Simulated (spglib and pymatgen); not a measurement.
## Y₂GeO₅: a form to analyse

```cif
data_Ge8O40Y16
_chemical_formula_sum 'Y16 Ge8 O40'
_space_group_name_H-M_alt 'C2/c'
_space_group_IT_number 15
_space_group_name_Hall '-C 2yc'
_cell_length_a 14.88466
_cell_length_b 6.84173
_cell_length_c 10.46832
_cell_angle_alpha 90.000
_cell_angle_beta 121.867
_cell_angle_gamma 90.000
loop_
_space_group_symop_operation_xyz
  'x, y, z'
  '-x, -y, -z'
  '-x, y, -z+1/2'
  'x, -y, z+1/2'
  'x+1/2, y+1/2, z'
  '-x+1/2, -y+1/2, -z'
  '-x+1/2, y+1/2, -z+1/2'
  'x+1/2, -y+1/2, z+1/2'
loop_
_atom_site_label
_atom_site_type_symbol
_atom_site_symmetry_multiplicity
_atom_site_Wyckoff_symbol
_atom_site_fract_x
_atom_site_fract_y
_atom_site_fract_z
_atom_site_occupancy
Y1 Y 8 f 0.13770 0.12720 0.33750 1
Y2 Y 8 f 0.46470 0.25780 0.03470 1
Ge1 Ge 8 f 0.31500 0.09480 0.19200 1
O1 O 8 f 0.01670 0.09720 0.39710 1
O2 O 8 f 0.38310 0.29710 0.17600 1
O3 O 8 f 0.08440 0.50600 0.13300 1
O4 O 8 f 0.29540 0.07490 0.55480 1
O5 O 8 f 0.19620 0.15520 0.17610 1
```

Question: Treat the ions as point charges Y +3, Ge +4, O -2: what are the Madelung potentials and the lattice sum per formula unit?

Answer: Ewald energy -302.84 eV per Y2GeO5 (-29220 kJ/mol). Potentials: Y (8f at 0.138, 0.127, 0.337) -31.17 V, Y (8f at 0.465, 0.258, 0.035) -31.10 V, Ge (8f) -44.53 V, O (8f at 0.017, 0.097, 0.397) 20.53 V, O (8f at 0.383, 0.297, 0.176) 25.46 V, O (8f at 0.084, 0.506, 0.133) 23.90 V, O (8f at 0.295, 0.075, 0.555) 25.12 V, O (8f at 0.196, 0.155, 0.176) 25.37 V (zero of potential: the cell average). This is the point-charge term alone, without repulsion, polarisation or covalency.

Structure: Materials Project mp-561441, relaxed with DFT. (spglib and pymatgen; tolerance 0.01 Å.)
